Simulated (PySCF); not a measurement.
Gas-phase reaction: GeH2Cl2 + HCl → GeHCl3 + H2

Method: PySCF energies (xtb for GFN2) plus ideal-gas RRHO corrections (1 bar). † marks an energy on the PBE0/def2-TZVP geometry and frequencies; other levels use their own. CCSD(T) freezes the core. 6-31G* has spherical d functions here. All species are closed-shell singlets. B3LYP is the form with VWN-RPA correlation. Ge: all electrons, no relativistic terms. CCSD(T) isn't extrapolated to the basis-set limit.

GFN2-xTB gives ΔH°(298 K) = -63 kJ.

Question: What do B3LYP/6-31G*, PBE0/def2-SVP†, CCSD(T)/def2-TZVPP† give?

Answer: B3LYP/6-31G*: -60 kJ; PBE0/def2-SVP†: -50 kJ; CCSD(T)/def2-TZVPP†: -53 kJ. For scale, ΔH°(298 K) is -63 kJ at this level, -59 kJ at ωB97M-V/def2-TZVP†, and runs from -72 to -44 kJ over the 20 levels computed († marks an energy on the PBE0/def2-TZVP geometry).
